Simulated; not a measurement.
**ZnSe (Stilleite): spin-orbit coupling beyond the local functionals**

Symmetry: F-43m, No. 216, cubic system. Conventional cell: a = 5.668 Å, b = 5.668 Å, c = 5.668 Å, α = 90.00°, β = 90.00°, γ = 90.00°. Zn has 4 Se at 2.45 Å nearest. Nearest to Se lie 4 Zn at 2.45 Å. Farther neighbours and most contacts between anions are not listed.

```
method              : DFT, HSE06 with spin-orbit coupling, plane waves, PAW (and 1 further level or step)
program             : unnamed code
settings of one run : cutoff 420 eV, 4×4×4 k-mesh, default PAW
cost                : 2 runs, 65 s in all on 1 × NVIDIA H100 80GB HBM3 (shared by 6 runs) with 3 threads of AMD EPYC 7R13 (Zen 3), shared host (the runs of this entry)
notes               : The cell and positions come from the Crystallography Open Database and are kept as given unless a step says otherwise. The lattice is static and excitons are left out.
HSE06               : 2.43 eV
HSE06+SOC           : 2.29 eV
```

Spin-orbit coupling changes the gap by −0.14 eV and the least direct gap by −0.14 eV. Against experiment, by HSE06+SOC: the direct gap of 2.29 eV lies −0.40 eV from the measured 2.695 ± 0.003 eV (exciton, 300 K, 2023). An exciton line or allowed optical edge lies below the quasiparticle gap by the binding energy; a forbidden edge can push the onset above it.

[Paths, hosts, dates, memory and timing lines, banners, echoed tables and standing remarks are left out of the program output.]

[Logs are printed without paths, hosts, clocks, repeated set-up lines and the standing remarks that a program may print on its own settings, such as how far it seeks lower states.]

[Runs of the session that timed out or met a known fault of the program may be left out.]

[Cells called generated may have been cut or substituted from an entry of the Crystallography Open Database or the Materials Project.]

[Hosts, paths, dates, database ids (printed as entryN), source tags and the programs' standing remarks are cut or masked in the printed files.]
